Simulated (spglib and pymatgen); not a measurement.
```cif
data_Se16Sr4Yb8
_chemical_formula_sum 'Sr4 Yb8 Se16'
_space_group_name_H-M_alt 'Pnma'
_space_group_IT_number 62
_space_group_name_Hall '-P 2ac 2n'
_cell_length_a 11.06996
_cell_length_b 4.68606
_cell_length_c 15.09279
_cell_angle_alpha 90.000
_cell_angle_beta 90.000
_cell_angle_gamma 90.000
loop_
_atom_site_label
_atom_site_type_symbol
_atom_site_symmetry_multiplicity
_atom_site_Wyckoff_symbol
_atom_site_fract_x
_atom_site_fract_y
_atom_site_fract_z
_atom_site_occupancy
Sr1 Sr 4 c 0.27642 0.25000 0.18138 1
Yb1 Yb 4 c 0.44011 0.25000 0.39633 1
Yb2 Yb 4 c 0.09682 0.75000 0.39662 1
Se1 Se 4 c 0.16499 0.25000 0.82848 1
Se2 Se 4 c 0.17382 0.25000 0.52698 1
Se3 Se 4 c 0.04558 0.25000 0.29432 1
Se4 Se 4 c 0.11094 0.75000 0.09143 1
```

Question: With the formal charges Sr +2, Yb +3, Se -2, give the electrostatic site potentials and the Ewald energy per formula unit.

Answer: Ewald energy -149.05 eV per Sr(YbSe2)2 (-14381 kJ/mol). Potentials: Sr (4c) -16.92 V, Yb (4c at 0.440, 0.250, 0.396) -23.70 V, Yb (4c at 0.097, 0.750, 0.397) -22.40 V, Se (4c at 0.165, 0.250, 0.828) 17.38 V, Se (4c at 0.174, 0.250, 0.527) 14.55 V, Se (4c at 0.046, 0.250, 0.294) 17.29 V, Se (4c at 0.111, 0.750, 0.091) 13.76 V (zero of potential: the cell average). This is the point-charge term alone, without repulsion, polarisation or covalency.

Coordinates from mp-1192962 of the Materials Project (computed, not measured). Analysis: spglib and pymatgen, 0.01 Å.
